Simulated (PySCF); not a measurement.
Gas-phase reaction: SnF2 + SnO2 → 2 SnO + F2

Computed with PySCF and rigid-rotor harmonic-oscillator thermochemistry at 1 bar. † marks an energy on the PBE0/def2-TZVP geometry and frequencies; other levels use their own. MP2 and CCSD(T) freeze the core. All species are closed-shell singlets. Sn: scalar-relativistic def2 core potential, no spin-orbit coupling. SnO2: computed as isolated molecules; such fragments, hydroxides, amides, oligomers or adducts are transient or little studied in the gas. MP2 isn't extrapolated to the basis-set limit. CCSD(T) isn't extrapolated to the basis-set limit. Warning, large T1 diagnostic: SnO, SnO2 (CCSD(T)/def2-SVP†, CCSD(T)/def2-TZVPP†).

```json
[
 {"level": "CCSD(T)/def2-SVP†", "ΔH°(298 K), kJ": "?"},
 {"level": "CCSD(T)/def2-TZVPP†", "ΔH°(298 K), kJ": "?"},
 {"level": "HF/def2-TZVP†", "ΔH°(298 K), kJ": "586"},
 {"level": "M06-2X/def2-TZVP†", "ΔH°(298 K), kJ": "594"},
 {"level": "MP2/def2-TZVPP†", "ΔH°(298 K), kJ": "536"},
 {"level": "PBE/def2-SVP", "ΔH°(298 K), kJ": "481"},
 {"level": "PBE/def2-TZVP†", "ΔH°(298 K), kJ": "530"},
 {"level": "PBE0/def2-SVP†", "ΔH°(298 K), kJ": "?"},
 {"level": "LDA/def2-TZVP†", "ΔH°(298 K), kJ": "?"},
 {"level": "ωB97X-V/def2-TZVP†", "ΔH°(298 K), kJ": "557"}
]
```

Q: Complete the blanks.

A: 
- CCSD(T)/def2-SVP†, ΔH°(298 K), kJ: 461
- CCSD(T)/def2-TZVPP†, ΔH°(298 K), kJ: 521
- PBE0/def2-SVP†, ΔH°(298 K), kJ: 501
- LDA/def2-TZVP†, ΔH°(298 K), kJ: 561
